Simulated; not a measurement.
Input and output of a self-consistent single point for a (111) slab of Cu (cut from a parent of space group no. 225; 5 atoms in the cell) (unnamed code).

Method of the run: PBE (plane waves, PAW; the unnamed code).

```xyz
5
Lattice="2.5603 0.0000 0.0000 1.2802 2.2173 0.0000 0.0000 0.0000 22.3619" Properties=species:S:1:pos:R:3 pbc="T T T"
Cu     0.0000     0.0000     7.0000
Cu     1.2802     0.7391     9.0905
Cu     2.5603     1.4782    11.1810
Cu     0.0000     0.0000    13.2715
Cu     1.2802     0.7391    15.3619
```

Reference input (self-consistent single point, DFT, PBE, plane waves, default PAW files): basis.ecutwfc = 30.9 Ry; kpoints.mp_grid.grid = 13 13 1; hamiltonian.xc = pbe; hamiltonian.pseudopotentials = {kind: paw} (the program's default PAW files); scf.occupations.method = gaussian; scf.occupations.width = 0.0073 Ry. This run's input differs from it in these lines:

Input for the unnamed code:
```diff
@@ -13,3 +13,3 @@
 basis:
-  ecutwfc: 30.9 Ry
+  ecutwfc: 18.4 Ry
 kpoints:
```

Output (repeated stretches shortened):

```
SCF iter   1: F=—  HF=-33113.680383 eV  |F-HF|=—  |Δ(HF+E_count)|=         —  Δρ=3.23e-2  dr2=5.43e-1  ethr=1.77e-3  ⟨swp⟩=7.2  Hψ=4767  notcnv=0  defer=15
all-band conjugate gradients solve this SCF's bands
preconditioner: auto → LDOS
SCF iter   2: F=—  HF=-33119.413796 eV  |F-HF|=—  |Δ(HF+E_count)|=    5.73e0  Δρ=1.83e-1  dr2=2.28e1  ethr=5.72e-4  ⟨swp⟩=3.0  Hψ=3245  notcnv=0  defer=54  recentre
   [... lines left out ...]
SCF iter   8: F=—  HF=-33112.380710 eV  |F-HF|=—  |Δ(HF+E_count)|=   7.85e-5  Δρ=4.21e-4  dr2=1.53e-4  ethr=4.60e-7  ⟨swp⟩=1.9  Hψ=1417  notcnv=0  defer=57
SCF iter   9: F=—  HF=-33112.380716 eV  |F-HF|=—  |Δ(HF+E_count)|=   6.70e-6  Δρ=1.41e-4  dr2=1.87e-5  ethr=1.61e-7  ⟨swp⟩=2.0  Hψ=1719  notcnv=0  defer=57
SCF iter  10: F=—  HF=-33112.380672 eV  |F-HF|=—  |Δ(HF+E_count)|=   4.42e-5  Δρ=2.24e-5  dr2=7.30e-7  ethr=1.97e-8  ⟨swp⟩=2.0  Hψ=1804  notcnv=0  defer=57
SCF iter  11: F=-33112.380681 eV  HF=-33112.380679 eV  |F-HF|=2.03e-6  |Δ(HF+E_count)|=   6.81e-6  Δρ=6.68e-6  dr2=3.04e-8  ethr=1.05e-10  ⟨swp⟩=10.5  Hψ=6718  notcnv=0
SCF 1 converged in 11 iterations: F = -33112.380681 eV  dr2 = 3.04e-8
Free energy (F): -33112.380681 eV
Internal energy: -33112.374083 eV  (E = F + TS)
E sigma→0 (E₀):  -33112.377382 eV
Entropy (-TS):   -0.006598 eV (-1.320 meV/atom)
Fermi energy:    5.217162 eV
--- Forces (eV/Å), atoms counted from 1 ---
  atom   1  Cu    -0.00000000     0.00000000    -0.14172504
  atom   2  Cu    -0.00000000    -0.00000000    -0.06175563
  atom   3  Cu     0.00000000     0.00000000     0.00000000
  atom   4  Cu     0.00000000     0.00000000     0.06175563
  atom   5  Cu     0.00000000    -0.00000000     0.14172504
--- Stress (GPa, compression-positive) ---
        0.970845      -0.000000       0.000000
       -0.000000       0.970845      -0.000000
        0.000000      -0.000000       2.290316
  P = ⅓ Tr σ = 1.4107 GPa (14.107 kbar)
  The stress holds the Pulay correction. Without it, at fixed plane waves, as pw.x and ABINIT print it: P = -101.9710 GPa
```

The run converged in 11 iterations. Against the reference run the free energy rises by 2.51 eV/atom and the largest force goes from 0.041 to 0.142 eV/Å.

The starting cell has typed, rounded lattice constants, without a prior relaxation at this level. The slab is cut from that crystal, and its faces are unrelaxed. Its lattice was rescaled by up to half a per cent. Spin polarisation is off. The cutoff lies below the one recommended for these files.
